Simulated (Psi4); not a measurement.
C₂H₆Al₂Br₄, singlet, geometry from GFN2-xTB (such geometries of metal compounds can be far from the true shape); PBE/STO-3G (Psi4 1.11).

Here is a job for Psi4.
```
memory 2 GB

molecule {
0 1
Al    1.27850792   -0.00224557   -0.01750719
Al   -1.28033339    0.00212614    0.07109735
C    -0.00008614    1.78419474   -0.02789524
H     0.87773782    2.28582649    0.42987077
H    -0.84316632    2.28607230    0.49095091
H    -0.03672415    2.16024312   -1.06329595
Br    2.47852280   -0.00103368    1.88352487
Br    2.24117416   -0.00206595   -2.04753026
C    -0.00806827   -1.78449920   -0.02022255
H    -0.88134148   -2.27802644    0.45638156
H     0.84042590   -2.28972051    0.48478620
H     0.00118816   -2.16567511   -1.05435175
Br   -2.34405030    0.00780940    2.05132610
Br   -2.37237413   -0.00457666   -1.89167234
}

set {
  basis sto-3g
  scf_type pk
  puream true
  d_convergence 1e-8
  dft_radial_points 99
  dft_spherical_points 590
}

energy('pbe')
print_variables()
```

The log (banner, timings and long lists left out):

```
   => Loading Basis Set <=

    Name: STO-3G
    Role: ORBITAL
    Keyword: BASIS

         ---------------------------------------------------------
                                   SCF
               by Justin Turney, Rob Parrish, Andy Simmonett
                          and Daniel G. A. Smith
                              RKS Reference
         ---------------------------------------------------------

  ==> Geometry <==

    Molecular point group: c1
    Full point group: C1

    Geometry (in Angstrom), charge = 0, multiplicity = 1:

       Center              X                  Y                   Z               Mass
    ------------   -----------------  -----------------  -----------------  -----------------
         AL           1.278335413613    -0.002251421451    -0.018176342890    26.981538530000
         AL          -1.280505896387     0.002120288549     0.070428197110    26.981538530000
         C           -0.000258646387     1.784188888549    -0.028564392890    12.000000000000
         H            0.877565313613     2.285820638549     0.429201617110     1.007825032230
         H           -0.843338826387     2.286066448549     0.490281757110     1.007825032230
         H           -0.036896656387     2.160237268549    -1.063965102890     1.007825032230
         BR           2.478350293613    -0.001039531451     1.882855717110    78.918337600000
         BR           2.241001653613    -0.002071801451    -2.048199412890    78.918337600000
         C           -0.008240776387    -1.784505051451    -0.020891702890    12.000000000000
         H           -0.881513986387    -2.278032291451     0.455712407110     1.007825032230
         H            0.840253393613    -2.289726361451     0.484117047110     1.007825032230
         H            0.001015653613    -2.165680961451    -1.055020902890     1.007825032230
         BR          -2.344222806387     0.007803548549     2.050656947110    78.918337600000
         BR          -2.372546636387    -0.004582511451    -1.892341492890    78.918337600000

  Running in c1 symmetry.

  Rotational constants: A =      0.01263  B =      0.00861  C =      0.00548 [cm^-1]
  Rotational constants: A =    378.63877  B =    258.11175  C =    164.14143 [MHz]
  Nuclear repulsion = 2013.047546630921488

  Charge       = 0
  Multiplicity = 1
  Electrons    = 184
  Nalpha       = 92
  Nbeta        = 92

  ==> Algorithm <==

  SCF Algorithm Type is PK.
  DIIS enabled.
  MOM disabled.
  Fractional occupation disabled.
  Guess Type is SAD.
  Energy threshold   = 1.00e-06
  Density threshold  = 1.00e-08
  Integral threshold = 1.00e-12

  ==> Primary Basis <==

  Basis Set: STO-3G
    Blend: STO-3G
    Number of shells: 54
    Number of basis functions: 106
    Number of Cartesian functions: 110
    Spherical Harmonics?: true
    Max angular momentum: 2

  ==> DFT Potential <==

   => LibXC <=

    Version 7.1.2
    S. Lehtola, C. Steigemann, M. J. T. Oliveira, and M. A. L. Marques,  SoftwareX 7, 1–5 (2018) (10.1016/j.softx.2017.11.002)

   => Composite Functional: PBE <=

    PBE GGA Exchange-Correlation Functional

    J.P. Perdew et. al., Phys. Rev. Lett., 77(18), 3865-3868, 1996

    Deriv               =              1
    GGA                 =           TRUE
    Meta                =          FALSE

    Exchange Hybrid     =          FALSE
    MP2 Hybrid          =          FALSE

   => Exchange Functionals <=

    1.0000     XC_GGA_X_PBE

   => Correlation Functionals <=

    1.0000     XC_GGA_C_PBE

   => LibXC Density Thresholds  <==

    XC_GGA_C_PBE:  1.00E-12
    XC_GGA_X_PBE:  1.00E-15

   => Molecular Quadrature <=

    Radial Scheme          =       TREUTLER
    Pruning Scheme         =           NONE
    Nuclear Scheme         =       TREUTLER

    Blocking Scheme        =         OCTREE
    BS radius alpha        =              1
    Pruning alpha          =              1
    Radial Points          =             99
    Spherical Points       =            590
[...]
      Number of basis functions:       106

      Integral cutoff                 1.00e-12
      Number of threads:                 1

  Performing in-core PK
  Using 32165912 doubles for integral storage.
  We computed 497153 shell quartets total.
  Whereas there are 1103355 unique shell quartets.

  ==> DiskJK: Disk-Based J/K Matrices <==

    J tasked:                  Yes
    K tasked:                   No
    wK tasked:                  No
    Schwarz Cutoff:          1E-12

  Minimum eigenvalue in the overlap matrix is 2.4378923647E-01.
  Reciprocal condition number of the overlap matrix is 1.0255420294E-01.
    Using symmetric orthogonalization.

  ==> Pre-Iterations <==

  SCF Guess: Superposition of Atomic Densities via on-the-fly atomic UHF (no occupation information).

   -------------------------
    Irrep   Nso     Nmo
   -------------------------
     A        106     106
   -------------------------
    Total     106     106
   -------------------------

  ==> Iterations <==

                        Total Energy        Delta E     RMS |[F,P]|

   @RKS iter SAD: -10734.00230632231614   -1.07340e+04   0.00000e+00
   @RKS iter   1: -10739.62260043493370   -5.62029e+00   6.17887e-03 ADIIS/DIIS
   @RKS iter   2: -10738.38554442712302    1.23706e+00   1.44579e-02 ADIIS/DIIS
   @RKS iter   3: -10740.02890884309636   -1.64336e+00   1.59867e-03 ADIIS/DIIS
   @RKS iter   4: -10740.04155541736691   -1.26466e-02   9.49031e-04 ADIIS/DIIS
   @RKS iter   5: -10740.04812155781110   -6.56614e-03   5.94551e-05 DIIS
   @RKS iter   6: -10740.04816734752421   -4.57897e-05   9.62240e-06 DIIS
   @RKS iter   7: -10740.04816859068887   -1.24316e-06   2.70172e-06 DIIS
   @RKS iter   8: -10740.04816870352079   -1.12832e-07   3.42203e-07 DIIS
   @RKS iter   9: -10740.04816870528884   -1.76806e-09   6.82524e-08 DIIS
   @RKS iter  10: -10740.04816870533614   -4.72937e-11   1.94408e-08 DIIS
   @RKS iter  11: -10740.04816870534341   -7.27596e-12   6.35394e-09 DIIS
  Energy and wave function converged.

  ==> Post-Iterations <==

   Electrons on quadrature grid:
      Ntotal   =  184.0000133813 ; deviation = 1.338e-05

    Orbital Energies [Eh]
    ---------------------

    Doubly Occupied:

[...]
    Virtual:

[...]
    Final Occupation by Irrep:
              A
    DOCC [    92 ]
    NA   [    92 ]
    NB   [    92 ]

  @RKS Final Energy: -10740.04816870534341

   => Energetics <=

    Nuclear Repulsion Energy =           2013.0475466309214880
    One-Electron Energy =              -19046.6794304230716079
    Two-Electron Energy =                6709.9179002885812224
    DFT Exchange-Correlation Energy =    -416.3341852017755969
    Empirical Dispersion Energy =           0.0000000000000000
    VV10 Nonlocal Energy =                  0.0000000000000000
    Total Energy =                     -10740.0481687053434143

Computation Completed

Properties will be evaluated at   0.000000,   0.000000,   0.000000 [a0]

Properties computed using the SCF density matrix

 Multipole Moments:

 ------------------------------------------------------------------------------------
     Multipole            Electronic (a.u.)      Nuclear  (a.u.)        Total (a.u.)
 ------------------------------------------------------------------------------------

 L = 1.  Multiply by 2.5417464519 to convert [e a0] to [Debye]
 Dipole X            :          0.0542669           -0.0599804           -0.0057135
 Dipole Y            :          0.0017229           -0.0020358           -0.0003129
 Dipole Z            :          0.3215444           -0.2326708            0.0888736
 Magnitude           :                                                    0.0890576

 ------------------------------------------------------------------------------------

  Variable Map:
  ----------------------------------------------------------------------------
[...]
  Array Variable Map:
  ----------------------------------------------------------------------------
[...]
[...]
```
